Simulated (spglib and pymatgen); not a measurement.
Tb3BWO9 in P6₃

Space group P6₃ (No. 173); a = 8.5978 Å, b = 8.5978 Å, c = 5.4245 Å, α = 90.00°, β = 90.00°, γ = 120.00°

| atom | site | symmetry | x | y | z |
|---|---|---|---|---|---|
| Tb | 6c | 1 | 0.3560 | 0.0794 | 0.2005 |
| B | 2a | 3.. | 0.0000 | 0.0000 | 0.3716 |
| W | 2b | 3.. | 0.3333 | 0.6667 | 0.2437 |
| O | 6c | 1 | 0.2020 | 0.4622 | 0.0352 |
| O | 6c | 1 | 0.1245 | 0.1809 | 0.3627 |
| O | 6c | 1 | 0.1308 | 0.5175 | 0.4743 |

Q: Can this crystal be polar, piezoelectric or chiral, and how many independent tensor components has it?

A: 
```
Property                                                                               Result
------------------------  -------------------------------------------------------------------
Point group                                                                                 6
Centre of inversion                                                                        no
Chiral (Sohncke) group                                                                    yes
Spontaneous polarisation                                                allowed, components z
Dielectric tensor                                       2 independent; non-zero ε11, ε22, ε33
Piezoelectric tensor                4 independent; non-zero d14, d15, d24, d25, d31, d32, d33
Elastic tensor            5 independent; non-zero C11, C12, C13, C22, C23, C33, C44, C55, C66
```

(Cartesian frame: a along x, b in the xy plane; Voigt indices.)

Coordinates from mp-557110 of the Materials Project (computed, not measured). By spglib and pymatgen, symprec 0.01 Å.
